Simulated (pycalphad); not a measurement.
All values are pycalphad results on the COST 507 light-alloy database (1999) (1 atm), not direct measurements. These are 1990s assessments: newer ones move some temperatures and phases. Not assessed as a whole: an extrapolation from subsystems, which can miss ternary compounds. Amounts are mole fractions of atoms.

Q: Give the equilibrium state of Mg-2.56Li-0.53Cu (at.%) at 457 °C.

A: HCP_A3, fraction 0.985, with 2.6 Li, 0.04 Cu at.%; CUMG2, fraction 0.015, with no Li, 33.3 Cu at.%.

Q: Give the equilibrium state of Mg-2.56Li-0.53Cu (at.%) at 577 °C.

A: HCP_A3, fraction 0.934, with 2.6 Li, 0.04 Cu at.%; LIQUID, fraction 0.066, with 2.0 Li, 7.6 Cu at.%.

Database names, with the compositions (at.%) that they take in these runs: CUMG2: Mg 67 Cu 33. HCP_A3 is hcp. An entry "none" or "no" means that the model of the phase leaves that element out.
